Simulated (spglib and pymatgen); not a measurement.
A powder of Lu5Si3 is hexagonal.

Simulated powder pattern, Co Kα, λ = 1.79026 Å (kinematic, ideal powder, no thermal factors, no anomalous dispersion; the 18 strongest lines at most, above 1 %, up to 2θ = 90°):

```
2θ (°)  I/Imax (%)
------  ----------
25.25           14
29.24           38
30.44           52
36.97           56
39.01           54
42.67           92
42.72          100
44.50           38
63.35           30
65.38           16
66.65           29
69.37           17
70.67           23
71.15           11
71.27           33
84.25           14
87.91           12
88.03           12
```

Problem. Index the lines and give the lattice centring and cell parameters.

Solution. Centring P, a = 8.1895 Å, b = 8.1895 Å, c = 6.1549 Å, α = 90.00°, β = 90.00°, γ = 120.00°. Lines: 25.25° (1 1 -2 0), 29.24° (2 0 -2 0), 30.44° (1 1 -2 1), 36.97° (1 0 -1 2), 39.01° (2 1 -3 0), 42.67° (1 1 -2 2), 42.72° (2 1 -3 1), 44.50° (3 0 -3 0), 63.35° (2 2 -4 2), 65.38° (3 1 -4 2), 66.65° (2 1 -3 3), 69.37° (3 2 -5 1), 70.67° (4 1 -5 0), 71.15° (0004), 71.27° (4 0 -4 2), 84.25° (2 1 -3 4), 87.91° (3 0 -3 4), 88.03° (5 0 -5 2). The structure behind the pattern has space group P6₃/mcm (No. 193); the lines alone need not fix it.

Coordinates from mp-11908 of the Materials Project (computed, not measured). By spglib and pymatgen, symprec 0.01 Å.
